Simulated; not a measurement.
A user runs the unnamed code on SrWN3 (C2/m, 10 atoms in the cell) and asks whether the run is sound. The aim is a self-consistent single point with DFT, PBEsol, plane waves, default PAW files made with PBE.

Cell that was meant: a = 6.4520 Å, b = 6.4520 Å, c = 6.7262 Å, α = 102.96°, β = 102.96°, γ = 34.60°.

Part of the input:

```yaml
  occupations:
    method: fermi_dirac
    width: 0.02
  convergence:
    dr2_threshold: 1.0e-02 eV
output:
  forces: true
  eigenvalues: true
```

Log, with long lists cut:

```
   [... lines left out ...]
PAW frozen core: N, regenerated for the run's functional, and the local potential with it
Initial density: superposition of atomic densities (neutral atoms: chi_scale 0, normalization atom), corrected by the library's trained network
Initial wavefunctions: pseudopotential atomic-orbital guess
Eigensolver: davidson
Functional: x = pbesol(κ = 0.804, μ = 0.12345679012345678), c = pbesol(β = 0.046)
SCF iter   1: F=—  HF=-29775.730990 eV  |F-HF|=—  |Δ(HF+E_count)|=         —  Δρ=8.35e-3  dr2=1.04e-1  ethr=1.77e-3  ⟨swp⟩=8.2  Hψ=11328  notcnv=0  defer=3
all-band conjugate gradients solve this SCF's bands
preconditioner: auto → Resta (q_TF=auto, 2.434 Å⁻¹)
SCF iter   2: F=—  HF=-29775.710708 eV  |F-HF|=—  |Δ(HF+E_count)|=   2.03e-2  Δρ=3.49e-3  dr2=2.07e-2  ethr=1.34e-4  ⟨swp⟩=3.0  Hψ=4016  notcnv=0  defer=111
   [... lines left out ...]
SCF iter   5: F=-29775.707012 eV  HF=-29775.707125 eV  |F-HF|=1.13e-4  |Δ(HF+E_count)|=   7.80e-5  Δρ=2.98e-4  dr2=2.01e-4  ethr=4.86e-7  ⟨swp⟩=2.0  Hψ=3560  notcnv=0  defer=111
SCF iter   6: F=-29775.707113 eV  HF=-29775.707120 eV  |F-HF|=7.49e-6  |Δ(HF+E_count)|=   4.77e-6  Δρ=9.00e-5  dr2=2.41e-5  ethr=2.58e-7  ⟨swp⟩=8.6  Hψ=11724  notcnv=0
solved again in the potential of the output density, both published band edges hold within their bars, but not every published eigenvalue does …
SCF 1 converged in 6 iterations: F = -29775.707113 eV  dr2 = 2.41e-5
Free energy (F): -29775.707113 eV
Internal energy: -29775.707113 eV  (E = F + TS)
E sigma→0 (E₀):  -29775.707113 eV
Fermi energy:    10.478681 eV
--- Forces (eV/Å), atoms counted from 1 ---
  atom   1  Sr    -0.10148296     0.00000000     0.03582618
  atom   2  Sr     0.10148296     0.00000000    -0.03582618
  atom   3  W      0.13440667     0.00000000     0.04248396
  atom   4  W     -0.13440667     0.00000000    -0.04248396
  atom   5  N     -0.01028705     0.00000000     0.18279034
  atom   6  N      0.01028705     0.00000000    -0.18279034
  atom   7  N     -0.07757207     0.00000000    -0.49532154
  atom   8  N      0.07757207     0.00000000     0.49532154
   [... lines left out ...]
  atom  10  N      0.12696928     0.00000000    -0.01321923
--- Stress (GPa, compression-positive) ---
       -3.921586       0.000000      -0.009547
        0.000000      -4.723920       0.000000
       -0.009534       0.000000      -5.230985
  P = ⅓ Tr σ = -4.6255 GPa (-46.255 kbar)
  The stress holds the Pulay correction. Without it, at fixed plane waves, as pw.x and ABINIT print it: P = -5.0011 GPa
```

### Question
Is this run sound? If not, what is wrong?

### Answer
The compared values did not move, but the log warns. The input holds a convergence threshold that is too loose, which can do harm: a loop that stops early leaves an energy error of second order in the density error, but errors of first order in forces and stress. The run converged in 6 iterations, and against the sound input the free energy stays essentially unchanged (within 1 meV/atom), the pressure stays at -4.63 GPa, the largest force moves little (0.502 to 0.501 eV/Å) and the gap on the mesh stays at 1.320 eV. The full log also holds (shortened here): “iter 3 did not close the SCF: its close was put off for the readings that it lacked (scf_convergence_deferred on its scf_iter line)” and “iter 4 did not close the SCF: its close was put off for the readings that it lacked (scf_convergence_deferred on its scf_iter line)”.

An input that runs soundly differs in these lines (not the only fix; some lines may just follow from the change or write a value another way):
```diff
-  convergence:
-    dr2_threshold: 1.0e-02 eV
```

With that input, the run converged in 9 iterations: free energy E − TS (on the zero of these files) -29775.7071 eV; top of the valence band (on the code's own zero) 9.82 eV; gap on the k-point mesh 1.32 eV; pressure -4.63 GPa; largest force (vector length) 0.502 eV/Å (DFT, PBEsol, plane waves, default PAW files made with PBE).

On the sound input: the starting cell comes from a database of computed structures (which also holds hypothetical and non-ambient phases and stackings), without a prior relaxation at this level. Its lattice was rescaled by a random factor within 2.5 % of one. Spin-orbit coupling is off. With a pressure of about -5 GPa the cell is away from its equilibrium volume at this level. The unnamed code's pressure includes its estimate of the finite-basis (Pulay) stress.

Keys are those of the unnamed code.
